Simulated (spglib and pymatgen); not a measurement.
```cif
data_Bi4O4Se6Sr4
_chemical_formula_sum 'Sr4 Bi4 Se6 O4'
_space_group_name_H-M_alt 'C2/m'
_space_group_IT_number 12
_space_group_name_Hall '-C 2y'
_cell_length_a 13.76375
_cell_length_b 4.13643
_cell_length_c 9.72266
_cell_angle_alpha 90.000
_cell_angle_beta 123.808
_cell_angle_gamma 90.000
loop_
_atom_site_label
_atom_site_type_symbol
_atom_site_symmetry_multiplicity
_atom_site_Wyckoff_symbol
_atom_site_fract_x
_atom_site_fract_y
_atom_site_fract_z
_atom_site_occupancy
Sr1 Sr 4 i 0.39276 0.50000 0.10387 1
Bi1 Bi 4 i 0.30935 0.00000 0.36288 1
Se1 Se 2 c 0.50000 0.50000 0.50000 1
Se2 Se 4 i 0.12956 0.50000 0.21687 1
O1 O 4 i 0.31273 0.00000 0.14636 1
```

Problem. Compute the powder pattern for neutron radiation (λ = 1.5401 Å).

Solution. Simulated powder pattern, neutron, λ = 1.5401 Å (kinematic, ideal powder, no thermal factors, coherent scattering alone; the 30 strongest lines at most, above 1 %, up to 2θ = 90°):

| 2θ (°) | I/Imax (%) | hkl |
|---|---|---|
| 27.64 | 72 | (-2 0 3) |
| 29.10 | 100 | (-3 1 1) |
| 30.45 | 30 | (-3 1 2) |
| 31.89 | 82 | (310) |
| 34.88 | 74 | (112) |
| 38.78 | 27 | (401) |
| 41.00 | 19 | (-5 1 3) |
| 42.17 | 26 | (-6 0 1) |
| 43.72 | 64 | (020) |
| 45.66 | 51 | (-5 1 4) |
| 46.66 | 17 | (-4 0 5) |
| 52.14 | 20 | (-7 1 2) |
| 52.51 | 45 | (-2 2 3) |
| 54.12 | 17 | (-8 0 4) |
| 57.40 | 66 | (-1 1 5) |
| 57.86 | 26 | (-7 1 5) |
| 59.84 | 26 | (421) |
| 62.36 | 28 | (-6 2 1) |
| 65.85 | 19 | (-4 2 5) |
| 68.39 | 36 | (711) |
| 71.38 | 22 | (-3 3 1) |
| 72.01 | 22 | (-8 2 4) |
| 72.87 | 21 | (330) |
| 73.65 | 22 | (224) |
| 74.58 | 22 | (132) |
| 81.70 | 22 | (-5 3 4) |
| 82.67 | 38 | (514) |
| 84.45 | 20 | (-10 2 4) |
| 84.87 | 22 | (225) |
| 88.34 | 21 | (-3 1 8)+(-10 2 2) |

The structure is the DFT-relaxed one (GGA, GGA+U or r2SCAN) of Materials Project entry mp-1986938. Worked out with spglib and pymatgen to 0.01 Å.
